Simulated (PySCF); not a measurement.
Gas-phase reaction: 3 WO₂Cl₂ = W₂O₆ + WCl₆

Method: PySCF energies (xtb for GFN2) plus ideal-gas RRHO corrections (1 bar). † marks an energy on the PBE0/def2-TZVP geometry and frequencies; other levels use their own. All species are closed-shell singlets. B3LYP is the form with VWN-RPA correlation. W: scalar-relativistic def2 core potential, no spin-orbit coupling. W₂O₆: computed as isolated molecules; such fragments, hydroxides, amides, oligomers or adducts are transient or little studied in the gas. The harmonic model lacks anharmonicity and excited electronic states, which grow with temperature; levels with a mode under 35 cm⁻¹ are left out. Soft modes under 120 cm⁻¹ make the harmonic entropy rough for WO₂Cl₂, W₂O₆, WCl₆.

| level | ΔE electronic, kJ | ΔH°(298 K), kJ | ΔS°(298 K), J/K | ΔG°(2000 K), kJ |
|---|---|---|---|---|
| B3LYP/def2-TZVP† | 284 | 287 | -216 | 681 |
| GFN2-xTB | 10 | 9 | -178 | 317 |
| PBE/def2-SVP | 237 | 240 | -214 | 631 |
| PBE/def2-TZVP† | 246 | 249 | -216 | 643 |
| PBE0/def2-SVP† | 254 | 257 | -216 | 651 |
| PBE0/def2-TZVP | 257 | 260 | -216 | 654 |
| LDA/def2-TZVP† | 157 | 160 | -216 | 554 |
| ωB97X-V/def2-TZVP† | 271 | 274 | -216 | 668 |
ΔH° is lowest at GFN2-xTB and highest at B3LYP/def2-TZVP†. No reference value is set beside these.
